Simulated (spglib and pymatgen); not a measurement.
```
EuCo2SiGe
1.0
   -1.98095     1.98095     5.12028
    1.98095    -1.98095     5.12028
    1.98095     1.98095    -5.12028
Eu Co Si Ge
1 2 1 1
Direct
  0.99887   0.99887   0.00000
  0.75412   0.25412   0.50000
  0.25412   0.75412   0.50000
  0.36309   0.36309   0.00000
  0.62980   0.62980   0.00000
```

Question: Compute the reciprocal basis b1, b2, b3 (a_i·b_j = 2π δ_ij).

Answer: rows in 1/Å:
```
0.0000  1.5859  0.6136
1.5859  0.0000  0.6136
1.5859  1.5859  0.0000
```

Zone volume 3.086 Å⁻³.

Question: How many irreducible k-points remain of a Γ-centred 8×8×8 mesh, with time reversal?

Answer: 59 of 512.

Coordinates from mp-1225172 of the Materials Project (computed, not measured). (spglib and pymatgen; tolerance 0.01 Å.)
